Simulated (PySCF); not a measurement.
SMILES B1(OB([CH2])OB(C)O1)C, doublet, GFN2-xTB optimised geometry.

```
17

C      2.44     0.08    -0.01
B      0.92     0.07    -0.01
O      0.21     1.25     0.00
B     -1.15     1.25     0.00
C     -1.96     2.62     0.00
O     -1.81     0.06     0.00
B     -1.14    -1.13    -0.01
C     -1.93    -2.51     0.00
O      0.23    -1.12    -0.01
H      3.01     1.00     0.00
H      3.02    -0.82    -0.01
H     -1.78     3.17    -0.92
H     -3.02     2.47     0.10
H     -1.63     3.27     0.81
H     -1.41    -3.27    -0.58
H     -2.00    -2.89     1.02
H     -2.94    -2.40    -0.38
```

Density from unrestricted B3LYP/def2-SVP (PySCF) at that geometry.

Minimum of the electron density along straight lines between bonded atoms, close to the bond critical point (lines longer than 1.1 times the sum of covalent radii, or with two minima, are not listed):

```csv
bond,length / Å,ρ at the minimum / e bohr⁻³,∇²ρ there / e bohr⁻⁵,position (fraction from the first atom)
C1–B2,1.524,0.194,___,0.68
B2–O3,1.377,0.195,1.00,0.33
O3–B4,1.364,0.201,1.08,0.67
B4–C5,1.589,0.183,-0.26,0.33
B4–O6,1.368,0.199,1.05,0.33
O6–B7,1.369,0.199,1.05,0.67
B7–C8,1.588,0.183,-0.26,0.33
B2–O9,1.377,0.195,1.00,0.33
B7–O9,1.363,0.201,1.09,0.33
C1–H10,1.076,0.284,-1.10,0.64
C1–H11,1.076,0.284,-1.10,0.64
C5–H12,1.087,0.270,-0.96,0.62
C5–H14,1.087,0.271,-0.97,0.62
C8–H15,1.086,0.273,-0.98,0.62
C8–H16,1.088,0.269,-0.95,0.62
C8–H17,1.085,0.274,-0.99,0.62
```

**Question.** Complete the blanks.

**Answer.** 
- C1–B2, ∇²ρ there / e bohr⁻⁵: -0.03
